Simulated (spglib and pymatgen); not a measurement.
# Nb₂Al: one structure

Nb$_{2}$Al: tetragonal, a = 9.9922 Å, b = 9.9922 Å, c = 5.1838 Å, α = 90.00°, β = 90.00°, γ = 90.00°.

Compute d for (0 -1 3) and (-2 -1 3) and their interplanar angle.

d(0 -1 3) = 1.703 Å, d(-2 -1 3) = 1.612 Å, angle between normals 18.8°; both lie in the zone [0 -3 -1].

Give the spacings of the planes (213) and (0 3 -1) and the angle between them.

d(213) = 1.612 Å, d(0 3 -1) = 2.802 Å, angle between normals 111.6°; both lie in the zone [-5 1 3].

Compute d for (110) and (331) and their interplanar angle.

d(110) = 7.066 Å, d(331) = 2.144 Å, angle between normals 24.4°; both lie in the zone [1 -1 0].

Coordinates from mp-18427 of the Materials Project (computed, not measured). By spglib and pymatgen, symprec 0.01 Å.
